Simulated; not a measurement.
**Quick settings and what they miss: Zn3P2 (P1, 10 atoms in the cell)**

Self-consistent single point.

```yaml
crystal:
  lattice:
    - [5.71631, 0.00000, 0.00000]
    - [0.00000, 5.71631, 0.00000]
    - [0.00000, 0.00000, 5.71631]
  atoms:
    - { symbol: Zn, position: [0.50799, 0.00440, 0.49804] }
    - { symbol: Zn, position: [0.49254, 0.99605, 0.00215] }
    - { symbol: Zn, position: [0.49853, 0.49425, 0.00078] }
    - { symbol: Zn, position: [0.99189, 0.50019, 0.99880] }
    - { symbol: Zn, position: [0.01155, 0.50036, 0.50156] }
    - { symbol: Zn, position: [0.00289, 0.99727, 0.49124] }
    - { symbol: P, position: [0.25773, 0.75622, 0.75318] }
    - { symbol: P, position: [0.74540, 0.75444, 0.25761] }
    - { symbol: P, position: [0.75220, 0.24854, 0.75273] }
    - { symbol: P, position: [0.23928, 0.24828, 0.24390] }
```

Level of theory: PBEsol, PAW files made with PBE (plane waves).

Base settings: basis.ecutwfc = 420 eV; kpoints.mp_grid.grid = 4 4 4; hamiltonian.xc = pbesol; hamiltonian.pseudopotentials = {kind: paw} (the program's default PAW files); scf.occupations.method = fermi_dirac; scf.occupations.width = 0.1 eV.

Tight run (finer mesh or higher cutoff; not a proven limit): basis.ecutwfc: 420 eV → 590 eV; kpoints.mp_grid.grid: 4 4 4 → 6 6 6; scf.convergence.dr2_threshold: default (1e-07 eV) → 1e-09 eV. It gave Fermi level (on the code's own zero) 7.48 eV; pressure -3.57 GPa; largest force (vector length) 0.451 eV/Å.

Quick runs, as changes from the base:
- A: the base itself
- B: basis.ecutwfc: 420 eV → 335 eV; kpoints.mp_grid.grid: 4 4 4 → 2 2 2; scf.convergence.dr2_threshold: default (1e-07 eV) → 0.0001 eV
- C: basis.ecutwfc: 420 eV → 250 eV; kpoints.mp_grid.grid: 4 4 4 → 6 6 6; scf.occupations.width: 0.1 eV → 0.136 eV; kpoints.mp_grid.shift: default → 0.5 0.5 0.5
- D: basis.ecutwfc: 420 eV → 210 eV; kpoints.mp_grid.grid: 4 4 4 → 2 2 2; hamiltonian.xc: pbesol → lda [LDA (PW92)]
- E: basis.ecutwfc: 420 eV → 335 eV; kpoints.mp_grid.grid: 4 4 4 → 6 6 6; scf.occupations.method: fermi_dirac → methfessel_paxton; scf.occupations.width: 0.1 eV → 0.272 eV

Energies are extrapolated to zero smearing width, which holds to low order in the width alone.

Dashes: energy of D, another energy zero.

† marks runs with another functional, U, potentials or spin treatment: their distance from the tight run is not a convergence error alone.

The count of work is k-points × plane waves × bands × iterations; it is no time. 

Pressures in the table are the program's without its Pulay estimate, at a fixed set of plane waves; the tight run's value above holds the estimate.

The starting cell comes from a database of computed structures (which also holds hypothetical and non-ambient phases and stackings), without a prior relaxation at this level. Its atoms were displaced at random from the sites of space group no. 224. In the base run, with a pressure of about -4 GPa the cell is away from its equilibrium volume at this level. The run gives no clean gap (levels at the Fermi energy touch, overlap or are partly filled at this smearing), which alone does not show that the compound is a metal.

```
run  energy less tight (meV/atom)  pressure less tight (GPa)  largest miss in a force vector (eV/Å)  count of work / tight
---  ----------------------------  -------------------------  -------------------------------------  ---------------------
A                             3.1                      -0.01                                  0.010                   0.16
B                            62.1                      -0.09                                  0.059                  0.016
C                           648.2                     -36.66                                  0.036                   0.23
D†                              –                    -130.90                                  0.149                 0.0083
E                            10.3                      -0.96                                  0.011                   0.34
```

Among the runs at the tight run's level, the energy misses run from 3.1 to 648.2 meV/atom.

Left out of this page: 1 run of the series outside the window shown, repeating another row's setting, or not comparable.

Keys are those of the program.
